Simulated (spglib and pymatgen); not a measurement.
Space group Pmmm (No. 47); a = 3.9458 Å, b = 5.6147 Å, c = 7.9447 Å, α = 90.00°, β = 90.00°, γ = 90.00°

| atom | site | symmetry | x | y | z |
|---|---|---|---|---|---|
| Sm | 2t | mm2 | 0.5000 | 0.5000 | 0.2553 |
| Sm | 1c | mmm | 0.0000 | 0.0000 | 0.5000 |
| Tm | 1a | mmm | 0.0000 | 0.0000 | 0.0000 |
| S | 1g | mmm | 0.0000 | 0.5000 | 0.5000 |
| S | 2s | mm2 | 0.5000 | 0.0000 | 0.2360 |
| S | 1e | mmm | 0.0000 | 0.5000 | 0.0000 |

All S atoms are moved by 0.15 Å along [111], the rest is kept.

Question: Give the symmetry of the changed crystal and its independent sites.

Answer: Triclinic, point group 1 (order 1, from 8), Pearson symbol aP8. Sites in one of the equivalent settings:

Space group P1 (No. 1); a = 3.946 Å, b = 5.615 Å, c = 7.945 Å, α = β = γ = 90.00°

```csv
atom,site,symmetry,x,y,z
Sm,1a,1,0.5000,0.5000,0.2553
Sm,1a,1,0.5000,0.5000,0.7447
Sm,1a,1,0.0000,0.0000,0.5000
Tm,1a,1,0.0000,0.0000,0.0000
S,1a,1,0.0143,0.5143,0.5143
S,1a,1,0.5143,0.0143,0.7782
S,1a,1,0.5143,0.0143,0.2503
S,1a,1,0.0143,0.5143,0.0143
```

The structure is the DFT-relaxed one (GGA, GGA+U or r2SCAN) of Materials Project entry mp-1219179. By spglib and pymatgen, symprec 0.01 Å.
